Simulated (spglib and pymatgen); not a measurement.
# KFe(MoO$_{4}$)$_{2}$: one structure

An unreduced description of a crystal follows.

```
KFe(MoO4)2
1.0
    5.67678     0.00000     7.02282
   -2.83839     4.91624     0.00000
   -2.83839     4.91624     7.02282
Fe K Mo O
1 1 2 8
Direct
  0.73008   0.85923   0.70858
  0.73008   0.35923   0.20858
  0.39675   0.61083   0.29031
  0.06342   0.10763   0.12684
  0.89196   0.51351   0.37806
  0.56820   0.69059   0.03910
  0.89196   0.02787   0.37806
  0.05384   0.17623   0.55346
  0.39675   0.36579   0.53535
  0.06342   0.35267   0.88180
  0.40632   0.54223   0.86370
  0.56820   0.20495   0.03910
```

Problem. Determine the space group and list the independent atoms.

Solution. Trigonal, point group -3m, Pearson symbol hP12; the primitive cell holds 12 atoms. Sites, in one of the equivalent choices of origin:

Space group P-3m1 (No. 164); a = 5.677 Å, b = 5.677 Å, c = 7.023 Å, α = 90.00°, β = 90.00°, γ = 120.00°

```tsv
atom	site	symmetry	x	y	z
K	1a	-3m.	0.0000	0.0000	0.0000
Fe	1b	-3m.	0.0000	0.0000	0.5000
Mo	2d	3m.	0.3333	0.6667	0.2516
O	2d	3m.	0.3333	0.6667	0.0066
O	6i	.m.	0.1619	0.3238	0.3314
```

Structure: Materials Project mp-19362, relaxed with DFT. Worked out with spglib and pymatgen to 0.01 Å.
